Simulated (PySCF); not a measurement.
Gas-phase reaction: 2 trisilylamine + 3 Cl2 → 2 SiCl3NH2 + 4 H + i-Si4H10

Method: PySCF energies plus ideal-gas RRHO corrections (1 bar). † marks an energy on the PBE0/def2-TZVP geometry and frequencies; other levels use their own. 6-31G* has spherical d functions here. Open shells (unrestricted): H (multiplicity 2); the rest are closed-shell singlets. B3LYP is the form with VWN-RPA correlation. SiCl3NH2: computed as isolated molecules; such fragments, hydroxides, amides, oligomers or adducts are transient or little studied in the gas.

LDA/def2-TZVP† gives ΔH°(298 K) = -12 kJ.

Question: What do B3LYP/6-31G*, PBE/def2-TZVP†, BLYP/def2-TZVP† give?

Answer: B3LYP/6-31G*: -2 kJ; PBE/def2-TZVP†: -64 kJ; BLYP/def2-TZVP†: 55 kJ. For scale, ΔH°(298 K) is -12 kJ at this level, -21 kJ at ωB97M-V/def2-TZVP†, and runs from -242 to 55 kJ over the 17 levels computed.
